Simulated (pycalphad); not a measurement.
Source of the numbers: pycalphad with the COST 507 light-alloy database (1999); pressure 1 atm. The data set is of 1999 and partly superseded. Phase fractions are per mole of atoms.

Problem. Give the equilibrium state of Zn-10.05Cr (at.%) at 450 K.

Solution. 
```
T = 450.00 K, P = 101325 Pa, N = 1 mol of atoms
G = -19450 J/mol, H = 3259 J/mol, S = 50.46 J/(mol K)  (SER reference)
chemical potentials (J/mol): Zn -20349, Cr -11407
phase             fraction      x(Zn)      x(Cr)
CRZN13              0.9687     0.9286     0.0714
BCC_A2              0.0313   3.39e-05     1.0000
```

Problem. Give the equilibrium state of Zn-10.05Cr (at.%) at 810 K.

Solution. liquid, fraction 0.905, with 0.57 Cr at.%; bcc, fraction 0.095, with >99.99 Cr at.%.

Database names, with the compositions (at.%) that they take in these runs: CRZN13: Zn 93 Cr 7. BCC_A2 is bcc.
